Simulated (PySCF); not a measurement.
These are PySCF with PBE-D3(BJ)/def2-TZVP values and carry that method's errors. Gas-phase values, no solvent. 

Reference species (SMILES): `[SiH3][AlH][SiH3]` (neutral, multiplicity 1).

- HOMO: -6.30 eV
- LUMO: -3.16 eV
- HOMO–LUMO gap: 3.14 eV

After one change: the HOMO falls by 0.99 eV; the LUMO rises by 0.62 eV; the HOMO–LUMO gap increases by 1.61 eV.

Q: What was changed between the two runs? The new species is one of these.
A) `[AlH2][SiH3]`
B) `[AlH3]`
C) `[SiH3][Al]([SiH3])[SiH3]`

A: B, `[AlH3]`
